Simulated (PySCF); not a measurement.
Gas-phase reaction: 2 SiHF + 6 CH3F → 2 (CH3)3SiF + H2 + 3 F2

Computed with PySCF and rigid-rotor harmonic-oscillator thermochemistry at 1 bar. † marks an energy on the PBE0/def2-TZVP geometry and frequencies; other levels use their own. MP2 freezes the core. 6-31G* has spherical d functions here. All species are closed-shell singlets. B3LYP is the form with VWN-RPA correlation. SiHF: computed as isolated molecules; such fragments, hydroxides, amides, oligomers or adducts are transient or little studied in the gas. MP2 isn't extrapolated to the basis-set limit; its ΔH°(298 K) is 617.9 kJ in def2-SVP and 605.2 kJ in def2-TZVPP. The harmonic model lacks anharmonicity and excited electronic states, which grow with temperature; levels with a mode under 35 cm⁻¹ are left out. Internal rotation in (CH3)3SiF is treated as a harmonic vibration of one conformer, which makes the entropy rough.

ΔH° and ΔS° at 298 K: B3LYP/6-31G* 587 kJ, -372 J/K; B3LYP/def2-TZVP† 662 kJ, -372 J/K; HF/6-31G* 789 kJ, -380 J/K; M06-2X/def2-TZVP† 654 kJ, -372 J/K; MP2/def2-SVP† 618 kJ, -372 J/K.

Question: With the heat capacities included, give log10 K (1 bar) at 500, 800, 1400, 1800, 2500 K from B3LYP/6-31G*, B3LYP/def2-TZVP†, HF/6-31G*, M06-2X/def2-TZVP†, MP2/def2-SVP†.

Answer: 
```tsv
T (K)	B3LYP/6-31G*	B3LYP/def2-TZVP†	HF/6-31G*	M06-2X/def2-TZVP†	MP2/def2-SVP†
500	-80.2	-88.1	-101.8	-87.2	-83.5
800	-56.1	-61.0	-69.8	-60.5	-58.1
1400	-38.1	-40.8	-46.0	-40.5	-39.1
1800	-32.5	-34.5	-38.6	-34.3	-33.3
2500	-26.7	-28.2	-31.2	-28.0	-27.2
```
